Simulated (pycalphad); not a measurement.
## Effect of Ta content in Al-Ta

All values are pycalphad results on the COST 507 light-alloy database (1999) (1 atm), not direct measurements. The data set is of 1999 and partly superseded. Phase fractions are per mole of atoms.

```csv
alloy,liquidus (°C),first solid,solidus (°C),phases at 652 °C
Al-0.34Ta (at.%),1023,AL3M_D022,661,"fcc 0.99, AL3M_D022 0.01"
Al-1.36Ta (at.%),[?],AL3M_D022,661,[?]
Al-2.04Ta (at.%),1282,AL3M_D022,661,"fcc 0.92, AL3M_D022 0.08"
Al-4.08Ta (at.%),1392,AL3M_D022,661,"fcc 0.84, AL3M_D022 0.16"
```

Problem. Fill in the missing entries.

Solution. 
- Al-1.36Ta (at.%), liquidus (°C): 1219
- Al-1.36Ta (at.%), phases at 652 °C: fcc 0.95, AL3M_D022 0.05

Database names, with the compositions (at.%) that they take in these runs: AL3M_D022: Al 75 Ta 25.
